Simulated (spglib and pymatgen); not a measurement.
An unreduced description of a crystal follows.

```
CELL_PARAMETERS angstrom
     -3.80878    -3.78122     0.00000
     -0.26010    -3.78122    -5.15402
      3.80878    -3.78122     0.00000
ATOMIC_POSITIONS crystal
  F  0.96009 0.12047 0.96214
  F  0.63329 0.75177 0.65764
  F  0.23389 0.61767 0.19114
  F  0.05049 0.14837 0.47624
  F  0.20719 0.66357 0.70734
  F  0.41809 0.14837 0.84384
  F  0.67179 0.66357 0.17194
  Na 0.05529 0.41307 0.03494
  Na 0.59469 0.41307 0.57434
  Na 0.85649 0.86477 0.32144
  Zr 0.30919 0.87367 0.85984
```

Question: What is the symmetry of this crystal? Give space group, standard cell and sites.

Answer: Monoclinic, point group m, Pearson symbol mS22; the primitive cell holds 11 atoms. Sites, in one of the equivalent choices of origin:

Space group Cm (No. 8); a = 7.6176 Å, b = 7.5625 Å, c = 6.2576 Å, α = γ = 90.00°, β = 124.55°

```json
[
 {"atom": "Na", "site": "4b", "symmetry": "1", "x": "0.0068", "y": "0.2303", "z": "0.5105"},
 {"atom": "Na", "site": "2a", "symmetry": "m", "x": "0.4900", "y": "0.0000", "z": "0.9622"},
 {"atom": "Zr", "site": "2a", "symmetry": "m", "x": "0.4516", "y": "0.5000", "z": "0.9711"},
 {"atom": "F", "site": "2a", "symmetry": "m", "x": "0.1538", "y": "0.0000", "z": "0.8492"},
 {"atom": "F", "site": "4b", "symmetry": "1", "x": "0.3718", "y": "0.2677", "z": "0.7610"},
 {"atom": "F", "site": "4b", "symmetry": "1", "x": "0.1514", "y": "0.1838", "z": "0.2458"},
 {"atom": "F", "site": "2a", "symmetry": "m", "x": "0.1203", "y": "0.5000", "z": "0.7151"},
 {"atom": "F", "site": "2a", "symmetry": "m", "x": "0.3493", "y": "0.5000", "z": "0.2179"}
]
```

The structure is the DFT-relaxed one (GGA, GGA+U or r2SCAN) of Materials Project entry mp-36225. Worked out with spglib and pymatgen to 0.01 Å.
